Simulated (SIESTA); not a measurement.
Input and output of a self-consistent single point for BN (P6_3mc, 12 atoms in the cell) (SIESTA).

Level of theory: GGA BLYP, numerical atomic orbitals TZP, PseudoDojo PBE standard norm-conserving potentials (rewritten from UPF to PSML) run with SIESTA 5.4.2.

```xyz
12
Lattice="2.6676 0.0000 0.0000 -1.3338 2.3102 0.0000 0.0000 0.0000 13.0897" Properties=species:S:1:pos:R:3 pbc="T T T"
B      0.0000     0.0000     0.0000
B      0.0000     0.0000     6.5449
B      1.3338     0.7701    10.9070
B      0.0000     1.5401     4.3621
B      1.3338     0.7701     2.1794
B      0.0000     1.5401     8.7243
N      0.0000     0.0000    11.4483
N      0.0000     0.0000     4.9034
N      1.3338     0.7701     9.2655
N      0.0000     1.5401     2.7207
N      1.3338     0.7701     0.5432
N      0.0000     1.5401     7.0881
```

Reference input (self-consistent single point, DFT, GGA PBE, numerical atomic orbitals TZP, PseudoDojo PBE standard norm-conserving potentials (rewritten from UPF to PSML)): XC.functional = GGA; XC.authors = PBE; potentials = PseudoDojo PBE standard; PAO.BasisSize = TZP; PAO.EnergyShift = 0.01 Ry; MeshCutoff = 300 Ry; kgrid.MonkhorstPack = 6 6 1; OccupationFunction = MP; OccupationMPOrder = 1; ElectronicTemperature = 50 meV; MaxSCFIterations = 150; SCF.Mixer.Method = Broyden. This run's input differs from it in these lines:

```diff
@@ -33,3 +33,3 @@
 XC.functional                GGA
-XC.authors                   PBE
+XC.authors                   BLYP
 PAO.BasisSize                TZP
```

The program printed (abridged):

```
        iscf     Eharris(eV)        E_KS(eV)     FreeEng(eV)     dDmax    Ef(eV) dHmax(eV)
   scf:    1    -2160.628458    -2174.442123    -2174.442123  1.906220 -4.123945  4.045775
   scf:    2    -2179.499728    -2177.406896    -2177.406896  0.044084 -3.680142  1.640060
   scf:    3    -2177.972276    -2177.841236    -2177.841236  0.032748 -3.350383  0.297277
   scf:    4    -2177.877603    -2177.862575    -2177.862575  0.011985 -3.201577  0.016543
   scf:    5    -2177.862820    -2177.862717    -2177.862717  0.000889 -3.208892  0.007772
   scf:    6    -2177.862732    -2177.862728    -2177.862728  0.000810 -3.203870  0.005678
   scf:    7    -2177.862773    -2177.862752    -2177.862752  0.000613 -3.205657  0.000686
   scf:    8    -2177.862753    -2177.862753    -2177.862753  0.000119 -3.205762  0.000180
   scf:    9    -2177.862753    -2177.862753    -2177.862753  0.000022 -3.205781  0.000111
   scf:   10    -2177.862753    -2177.862753    -2177.862753  0.000008 -3.205784  0.000070
SCF Convergence by DM+H criterion
max |DM_out - DM_in|         :     0.0000077940
max |H_out - H_in|      (eV) :     0.0000696386
SCF cycle converged after 10 iterations

Using DM_out to compute the final energy and forces

siesta: E_KS(eV) =            -2177.8628

siesta: E_KS - E_eggbox =     -2177.8628

siesta: Atomic forces (eV/Ang):
     1    0.000088   -0.000050    0.027879
     2   -0.000088    0.000050    0.027879
     3   -0.000090    0.000051   -0.188549
     4    0.000090   -0.000051   -0.188549
     5    0.000027   -0.000015   -0.025684
     6   -0.000027    0.000015   -0.025684
     7    0.000061   -0.000035   -0.047677
     8   -0.000061    0.000035   -0.047677
     9    0.000023   -0.000012    0.109372
    10   -0.000023    0.000012    0.109372
    11   -0.000090    0.000051    0.125789
   [... lines left out ...]
siesta: FreeEng =     -2177.862753
   [... lines left out ...]
siesta:     0.155445   -0.000060   -0.000000
siesta:    -0.000060    0.155377   -0.000000
siesta:     0.000000   -0.000000    0.143950

siesta: Cell volume =         80.666849 Ang**3

siesta: Pressure (static):
siesta:                Solid            Molecule  Units
siesta:          -0.00165103         -0.00158360  Ry/Bohr**3
siesta:          -0.15159090         -0.14539901  eV/Ang**3
siesta:        -242.87539889       -232.95489247  kBar
```

The run converged in 10 iterations. Against the reference run the pressure goes from -33.45 to -24.29 GPa, the largest force moves little (0.185 to 0.189 eV/Å) and the gap on the mesh goes from 5.067 to 5.352 eV. The full log also holds: “xc_check: WARNING: Pseudopotential generated with GGA PBE functional”.

The starting cell was generated: these elements placed on a structure prototype, without a prior relaxation; it need not be a known phase or ordering of this composition. Its lattice was rescaled by a random factor within 2.5 % of one. Values carry the incompleteness of an atom-centred basis. With a pressure of about -24 GPa the cell is away from its equilibrium volume at this level.

Cost on one core of a shared machine: roughly 90 s.
